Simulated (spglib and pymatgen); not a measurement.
This cell was written in a non-standard basis with a shifted origin.

```xyz
9
Lattice="3.7504 -4.2739 0.0000 -0.6572 -8.5477 3.5431 4.4076 -4.2739 -3.5431" Properties=species:S:1:pos:R:3 pbc="T T T"
Cl     6.0037   -13.0585     0.2174
Cl     2.5853    -4.5107    -0.3721
Co     3.9659   -13.0585     1.6942
H      3.3881   -10.4373     1.1456
H      3.3881    -7.1319     1.1456
H      5.2009    -7.1319    -1.3002
H      5.2009   -10.4373    -1.3002
O      4.6231    -6.5503    -1.8488
O      3.9659   -11.0189     1.6942
```

Q: Determine the space group and list the independent atoms.

A: Monoclinic, point group 2/m, Pearson symbol mS18; the primitive cell holds 9 atoms. Sites, in one of the equivalent choices of origin:

Space group C2/m (No. 12); a = 7.501 Å, b = 8.548 Å, c = 3.603 Å, α = γ = 90.00°, β = 100.51°

```tsv
atom	site	symmetry	x	y	z
Co	2a	2/m	0.0000	0.0000	0.0000
H	8j	1	0.0906	0.3067	0.1548
Cl	4i	m	0.2352	0.0000	0.5832
O	4g	2	0.0000	0.2386	0.0000
```

Structure: Materials Project mp-23853, relaxed with DFT. Worked out with spglib and pymatgen to 0.01 Å.
